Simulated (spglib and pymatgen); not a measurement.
TmMnO3 in Pnma

Space group Pnma (No. 62); a = 5.812 Å, b = 7.454 Å, c = 5.271 Å, α = β = γ = 90.00°

```
atom  site  symmetry       x       y       z
----  ----  --------  ------  ------  ------
Tm      4c       .m.  0.0837  0.2500  0.9799
Mn      4b        -1  0.0000  0.0000  0.5000
O       8d         1  0.1730  0.5600  0.1976
O       4c       .m.  0.4532  0.2500  0.1263
```

Q: Decompose the zone-centre vibrations into irreducible representations and say which are IR or Raman active.

A: Point group mmm, 20 atoms in the primitive cell, 60 modes. Γ = 7Ag + 5B1g + 7B2g + 5B3g + 8Au + 10B1u + 8B2u + 10B3u. Acoustic: B1u + B2u + B3u. IR active: 9B1u + 7B2u + 9B3u. Raman active: 7Ag + 5B1g + 7B2g + 5B3g. Silent: 8Au. (Labels as in phonopy's character tables, standard setting.)

Q: State what symmetry allows for the dielectric, piezoelectric and elastic tensors.

A: 
| Property | Value |
|---|---|
| Point group | mmm |
| Centre of inversion | yes |
| Chiral (Sohncke) group | no |
| Spontaneous polarisation | forbidden |
| Dielectric tensor | 3 independent; non-zero ε11, ε22, ε33 |
| Piezoelectric tensor | all zero |
| Elastic tensor | 9 independent; non-zero C11, C12, C13, C22, C23, C33, C44, C55, C66 |

(Cartesian frame: a along x, b in the xy plane; Voigt indices.)

Coordinates from mp-554270 of the Materials Project (computed, not measured). Analysis: spglib and pymatgen, 0.01 Å.
